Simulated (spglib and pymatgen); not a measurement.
YbSmSe3 structure problem

The cell below is in an arbitrary setting: basis, origin, orientation and order of atoms are not standard.

```yaml
crystal:
  lattice:
    - [0.00000, 14.43500, 9.26056]
    - [2.03701, -7.21750, 9.26056]
    - [2.03701, 7.21750, 9.26056]
  atoms:
    - { symbol: Se, position: [0.69171, 0.73341, 0.61637] }
    - { symbol: Se, position: [0.01776, 0.59096, 0.75882] }
    - { symbol: Se, position: [0.86566, 0.15330, 0.19648] }
    - { symbol: Se, position: [0.19171, 0.01085, 0.33893] }
    - { symbol: Se, position: [0.51776, 0.80540, 0.54438] }
    - { symbol: Se, position: [0.36566, 0.93886, 0.41092] }
    - { symbol: Sm, position: [0.69171, 0.37383, 0.97595] }
    - { symbol: Sm, position: [0.19171, 0.37043, 0.97935] }
    - { symbol: Yb, position: [0.44171, 0.37213, 0.97765] }
    - { symbol: Yb, position: [0.94171, 0.87213, 0.47765] }
```

**Question.** Determine the space group and list the independent atoms.

**Answer.** Orthorhombic, point group mmm, Pearson symbol oS20; the primitive cell holds 10 atoms. Sites, in one of the equivalent choices of origin:

Space group Cmcm (No. 63); a = 4.0740 Å, b = 14.4350 Å, c = 9.2606 Å, α = β = γ = 90.00°

| atom | site | symmetry | x | y | z |
|---|---|---|---|---|---|
| Yb | 4a | 2/m.. | 0.0000 | 0.0000 | 0.0000 |
| Sm | 4c | m2m | 0.0000 | 0.2483 | 0.7500 |
| Se | 4c | m2m | 0.0000 | 0.1113 | 0.2500 |
| Se | 8f | m.. | 0.0000 | 0.3572 | 0.0761 |

The structure is the DFT-relaxed one (GGA, GGA+U or r2SCAN) of Materials Project entry mp-11788. By spglib and pymatgen, symprec 0.01 Å.
